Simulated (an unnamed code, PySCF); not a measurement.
Breaking a bond: NaH, singlet.

Levels of theory: RKS-B3LYP/6-31G* = PySCF with restricted B3LYP/6-31G*, spherical d; UKS-PBE = unnamed code with unrestricted PBE/cc-pVTZ; UKS-LDA (SVWN5)/6-31G* = PySCF 2.14.0 with unrestricted LDA (SVWN5)/6-31G*, spherical d.

Total energies in hartree (comparable only within one method and basis):

```
R / Å  RKS-B3LYP/6-31G*     UKS-PBE  UKS-LDA (SVWN5)/6-31G*
-----  ----------------  ----------  ----------------------
1.41         -162.81688  -162.69667              -161.93912
1.53         -162.83540  -162.71520              -161.95674
1.63         -162.84471  -162.72454              -161.96562
1.67         -162.84724  -162.72710              -161.96802
1.74         -162.85033  -162.73027              -161.97096
1.81         -162.85201  -162.73207              -161.97254
1.89         -162.85256  -162.73280              -161.97302
1.92         -162.85245  -162.73277              -161.97289
2.00         -162.85148  -162.73204              -161.97191
2.08         -162.84971  -162.73055              -161.97016
2.23         -162.84487  -162.72629              -161.96544
2.37         -162.83924  -162.72126              -161.95999
2.58         -162.82985  -162.71284              -161.95095
2.84         -162.81794  -162.70221              -161.93957
3.12         -162.80573  -162.69211              -161.92841
3.45         -162.79279  -162.68326              -161.91843
3.74         -162.78287  -162.67766              -161.91203
4.23         -162.76914  -162.67146              -161.90478
4.65         -162.76005  -162.66830              -161.90094
5.17         -162.75153  -162.66608              -161.89802
5.64         -162.74585  -162.66584              -161.89646
6.65         -162.73828  -162.66577              -161.89494
7.61         -162.73472  -162.66575              -161.89469
```

The restricted form behind RKS-B3LYP/6-31G* keeps the bonding electrons paired and can't separate into open-shell fragments. The unrestricted determinant behind UKS-PBE, UKS-LDA (SVWN5)/6-31G* is spin-contaminated at 3.12 to 7.61 Å (<S²> up to 1.0, against 0.00 for a pure singlet).
